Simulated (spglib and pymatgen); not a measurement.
# Cr$_{3}$PC in Cmcm

```cif
data_C4Cr12P4
_chemical_formula_sum 'Cr12 P4 C4'
_space_group_name_H-M_alt 'Cmcm'
_space_group_IT_number 63
_space_group_name_Hall '-C 2c 2'
_cell_length_a 2.97344
_cell_length_b 9.80091
_cell_length_c 7.25816
_cell_angle_alpha 90.000
_cell_angle_beta 90.000
_cell_angle_gamma 90.000
loop_
_atom_site_label
_atom_site_type_symbol
_atom_site_symmetry_multiplicity
_atom_site_Wyckoff_symbol
_atom_site_fract_x
_atom_site_fract_y
_atom_site_fract_z
_atom_site_occupancy
Cr1 Cr 8 f 0.00000 0.62954 0.05552 1
Cr2 Cr 4 c 0.00000 0.05992 0.75000 1
P1 P 4 c 0.00000 0.25663 0.25000 1
C1 C 4 a 0.00000 0.00000 0.00000 1
```

Question: What layers does a cut along (110) meet, and what is the surface unit cell?

Answer: Surface mesh 5.121 Å × 7.258 Å, angle 90.0°, area 37.17 Å². The stacking repeats (up to a lateral shift) every 2.845 Å. Layers (atoms within 0.1 Å grouped), per mesh:

| layer | height (Å) | atoms | gap to next (Å) |
|---|---|---|---|
| 1 | 0.00 | Cr2 | 0.32 |
| 2 | 0.32 | P | 0.56 |
| 3 | 0.88 | Cr | 0.17 |
| 4 | 1.05 | C2 | 0.17 |
| 5 | 1.22 | Cr | 0.56 |
| 6 | 1.78 | P | 0.32 |
| 7 | 2.11 | Cr2 | 0.74 |

The structure is the DFT-relaxed one (GGA, GGA+U or r2SCAN) of Materials Project entry mp-1078492. (spglib and pymatgen; tolerance 0.01 Å.)
